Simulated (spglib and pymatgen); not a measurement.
Space group Pnma (No. 62); a = 7.585 Å, b = 4.727 Å, c = 8.007 Å, α = β = γ = 90.00°

```tsv
atom	site	symmetry	x	y	z
Pr	4c	.m.	0.0125	0.7500	0.2983
Sn	4c	.m.	0.3122	0.2500	0.4122
Pd	4c	.m.	0.1987	0.2500	0.0839
```

Task: Do the factor-group analysis of the Γ-point phonons.

Result: Point group mmm, 12 atoms in the primitive cell, 36 modes. Γ = 6Ag + 3B1g + 6B2g + 3B3g + 3Au + 6B1u + 3B2u + 6B3u. Acoustic: B1u + B2u + B3u. IR active: 5B1u + 2B2u + 5B3u. Raman active: 6Ag + 3B1g + 6B2g + 3B3g. Silent: 3Au. (Labels as in phonopy's character tables, standard setting.)

Structure: Materials Project mp-22645, relaxed with DFT. Worked out with spglib and pymatgen to 0.01 Å.
